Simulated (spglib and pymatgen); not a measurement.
InCu3 structure problem

A powder of InCu₃ is hexagonal.

Simulated powder pattern, Co Kα, λ = 1.79026 Å (kinematic, ideal powder, no thermal factors, no anomalous dispersion; the 18 strongest lines at most, above 1 %, up to 2θ = 90°):

| 2θ (°) | I/Imax (%) |
|---|---|
| 32.65 | 11 |
| 38.42 | 3.7 |
| 44.66 | 25 |
| 48.95 | 26 |
| 51.28 | 100 |
| 60.34 | 2.4 |
| 63.88 | 1.8 |
| 68.40 | 14 |
| 74.65 | 1.1 |
| 81.28 | 2.1 |
| 82.30 | 16 |

Task: Assign Miller indices and find the cell.

Result: Centring P, a = 5.4411 Å, b = 5.4411 Å, c = 4.3213 Å, α = 90.00°, β = 90.00°, γ = 120.00°. Lines: 32.65° (1 0 -1 1), 38.42° (1 1 -2 0), 44.66° (2 0 -2 0), 48.95° (0002), 51.28° (2 0 -2 1), 60.34° (2 1 -3 0), 63.88° (1 1 -2 2), 68.40° (2 0 -2 2), 74.65° (3 0 -3 1), 81.28° (2 1 -3 2), 82.30° (2 2 -4 0). The structure behind the pattern has space group P6₃/mmc (No. 194); the lines alone need not fix it.

Structure: Materials Project mp-1184858, relaxed with DFT. By spglib and pymatgen, symprec 0.01 Å.
